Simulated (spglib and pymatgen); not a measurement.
```yaml
crystal:
  lattice:
    - [2.43159, 1.40388, 4.03160]
    - [-2.43159, 1.40388, 4.03160]
    - [0.00000, -2.80776, 4.03160]
  atoms:
    - { symbol: Li, position: [0.87743, 0.87743, 0.87743] }
    - { symbol: Li, position: [0.12257, 0.12257, 0.12257] }
    - { symbol: Zn, position: [0.50000, 0.50000, 0.50000] }
    - { symbol: Cu, position: [0.00000, 0.50000, 0.50000] }
    - { symbol: Cu, position: [0.50000, 0.00000, 0.50000] }
    - { symbol: Cu, position: [0.50000, 0.50000, 0.00000] }
```

Compute the reciprocal basis b1, b2, b3 (a_i·b_j = 2π δ_ij).

rows in 1/Å:
```
 1.2920   0.7459   0.5195
-1.2920   0.7459   0.5195
 0.0000  -1.4919   0.5195
```

Zone volume 3.004 Å⁻³.

How many irreducible k-points remain of a Γ-centred 8×8×8 mesh, with time reversal?

65 of 512.

Give a standard band path and its points in this reciprocal basis.

This is not unique; one that fits is the path of Hinuma et al. (seekpath, lattice type hR1): Γ–T, T–H_2, H_0–L, L–Γ, Γ–S_0, S_2–F, F–Γ.

```tsv
point	k1	k2	k3
Γ	0.0000	0.0000	0.0000
T	0.5000	0.5000	0.5000
H_2	0.7525	0.2475	0.5000
H_0	0.5000	-0.2475	0.2475
L	0.5000	0.0000	0.0000
S_0	0.3738	-0.3738	0.0000
S_2	0.6262	0.0000	0.3738
F	0.5000	0.0000	0.5000
```

Coordinates from mp-1222617 of the Materials Project (computed, not measured). (spglib and pymatgen; tolerance 0.01 Å.)
